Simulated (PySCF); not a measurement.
Gas-phase reaction: Ti(NH2)4 + 2 Cl2 + 3 TiCl4 + 2 H2 ⇌ 4 TiCl4.NH3

Computed with PySCF and rigid-rotor harmonic-oscillator thermochemistry at 1 bar. † marks an energy on the PBE0/def2-TZVP geometry and frequencies; other levels use their own. MP2 freezes the core. 6-31G* has spherical d functions here. All species are closed-shell singlets. B3LYP is the form with VWN-RPA correlation. Adducts (TiCl4.NH3) have no counterpoise correction, and HF, PBE, BLYP, B3LYP and PBE0 lack dispersion. Ti(NH2)4, TiCl4.NH3: computed as isolated molecules; such fragments, hydroxides, amides, oligomers or adducts are transient or little studied in the gas. MP2 isn't extrapolated to the basis-set limit.

B3LYP/6-31G* gives ΔH°(298 K) = -940 kJ.

Q: What do B3LYP/def2-TZVP†, HF/6-31G*, MP2/def2-SVP† give?

A: B3LYP/def2-TZVP†: -836 kJ; HF/6-31G*: -1006 kJ; MP2/def2-SVP†: -1092 kJ. For scale, ΔH°(298 K) is -940 kJ at this level, -931 kJ at ωB97M-V/def2-TZVP†, and runs from -1157 to -775 kJ over the 18 levels computed († marks an energy on the PBE0/def2-TZVP geometry).
